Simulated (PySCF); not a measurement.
All values below come from PBE0-D4/def2-TZVP in PySCF 2.14.0. Gas-phase values, no solvent. 

Reference species (SMILES): `[SiH3]` (neutral, multiplicity 2).

The dipole moment is 0.03 D.

Changed species: `[AlH2]` (radical fragment; the reference has radical fragment).

Q: Predict the effect on the dipole moment.

A: the dipole moment increases by 0.40 D, to 0.43 D.
